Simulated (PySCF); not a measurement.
Gas-phase reaction: 2 SiHF + F₂ ⇌ 2 SiHF₂

Energies from PySCF (xtb for GFN2), thermal terms from the rigid-rotor harmonic-oscillator model, ideal gas at 1 bar. † marks an energy on the PBE0/def2-TZVP geometry and frequencies; other levels use their own. CCSD(T) freezes the core. 6-31G* has spherical d functions here. Open shells (unrestricted): SiHF₂ (multiplicity 2); the rest are closed-shell singlets. GFN2 has no spin-polarisation term. B3LYP is the form with VWN-RPA correlation. SiHF, SiHF₂: computed as isolated molecules; such fragments, hydroxides, amides, oligomers or adducts are transient or little studied in the gas. CCSD(T) isn't extrapolated to the basis-set limit.

| level | ΔH°(298 K), kJ |
|---|---|
| B3LYP/6-31G* | -809 |
| CCSD(T)/def2-SVP† | (withheld) |
| GFN2-xTB | -669 |
| HF/def2-TZVP† | (withheld) |
| PBE/def2-SVP | -793 |
| PBE0/def2-SVP† | (withheld) |
| PBE0/def2-TZVP | -880 |
| r2SCAN/def2-TZVP† | (withheld) |

### Question
What belongs in the gaps?

### Answer

- CCSD(T)/def2-SVP†, ΔH°(298 K), kJ: -789
- HF/def2-TZVP†, ΔH°(298 K), kJ: -990
- PBE0/def2-SVP†, ΔH°(298 K), kJ: -831
- r2SCAN/def2-TZVP†, ΔH°(298 K), kJ: -919
